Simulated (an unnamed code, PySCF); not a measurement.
CH2ClFOSi, SMILES [Si@@H](Cl)(C=O)F.

Coordinates come from a B3LYP-D3(BJ)/def2-SVP optimisation. The structure was generated by enumeration; whether it is a known compound was not checked. One conformer was computed; it need not be the lowest.

Vertical ionisation energy (IE) and electron affinity (EA) in eV. Rows of orbital energies are one-electron estimates. Where ΔSCF, EOM or ADC give a negative EA the extra electron is unbound and the value depends on the basis.

```tsv
level	IE	EA
−ε(HOMO), −ε(LUMO), HF/def2-TZVP (PySCF)	11.46	-1.81
−ε(HOMO), −ε(LUMO), PBE/def2-TZVP (PySCF)	6.15	3.43
ΔSCF, PBE0/def2-SVPD (unnamed code), final states of multiplicity 2 and 2	(withheld)	(withheld)
ΔSCF, PBE/def2-SVPD (unnamed code), final states of multiplicity 2 and 2	9.78	0.40
```

**Question.** Some entries are withheld; supply them. (Estimate from the structure and the level; the computed values follow.)

**Answer.** 
- ΔSCF, PBE0/def2-SVPD (unnamed code), final states of multiplicity 2 and 2, IE: 10.12
- ΔSCF, PBE0/def2-SVPD (unnamed code), final states of multiplicity 2 and 2, EA: 0.36

**Question.** What vertical singlet–triplet gap does ΔSCF give with PBE0/def2-SVPD (unnamed code) and with PBE/def2-SVPD (unnamed code)? (An estimate is asked for; the answer gives what the named calculation found.)

**Answer.** 2.41 and 2.40 eV (triplet above singlet where positive).
